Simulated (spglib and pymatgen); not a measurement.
Li$_{11}$Ge$_{6}$ in Cmcm

Space group Cmcm (No. 63); a = 4.306 Å, b = 24.568 Å, c = 10.522 Å, α = 90.00°, β = 90.00°, γ = 90.00°

```json
[
 {"atom": "Li", "site": "8f", "symmetry": "m..", "x": "0.0000", "y": "0.1785", "z": "0.6196"},
 {"atom": "Li", "site": "8f", "symmetry": "m..", "x": "0.0000", "y": "0.0882", "z": "0.5021"},
 {"atom": "Li", "site": "4c", "symmetry": "m2m", "x": "0.0000", "y": "0.1428", "z": "0.2500"},
 {"atom": "Li", "site": "4c", "symmetry": "m2m", "x": "0.0000", "y": "0.0247", "z": "0.2500"},
 {"atom": "Li", "site": "4c", "symmetry": "m2m", "x": "0.0000", "y": "0.3624", "z": "0.2500"},
 {"atom": "Li", "site": "8f", "symmetry": "m..", "x": "0.0000", "y": "0.4651", "z": "0.1145"},
 {"atom": "Li", "site": "8f", "symmetry": "m..", "x": "0.0000", "y": "0.2421", "z": "0.1054"},
 {"atom": "Ge", "site": "4c", "symmetry": "m2m", "x": "0.0000", "y": "0.0809", "z": "0.7500"},
 {"atom": "Ge", "site": "4c", "symmetry": "m2m", "x": "0.0000", "y": "0.7290", "z": "0.2500"},
 {"atom": "Ge", "site": "8f", "symmetry": "m..", "x": "0.0000", "y": "0.6712", "z": "0.0545"},
 {"atom": "Ge", "site": "8f", "symmetry": "m..", "x": "0.0000", "y": "0.5762", "z": "0.1347"}
]
```

Question: How many optical modes are there at Γ, of which symmetry, and which show in IR and Raman spectra?

Answer: Point group mmm, 34 atoms in the primitive cell, 102 modes. Γ = 17Ag + 11B1g + 6B2g + 17B3g + 6Au + 17B1u + 17B2u + 11B3u. Acoustic: B1u + B2u + B3u. IR active: 16B1u + 16B2u + 10B3u. Raman active: 17Ag + 11B1g + 6B2g + 17B3g. Silent: 6Au. (Labels as in phonopy's character tables, standard setting.)

Structure: Materials Project mp-29631, relaxed with DFT. Analysis: spglib and pymatgen, 0.01 Å.
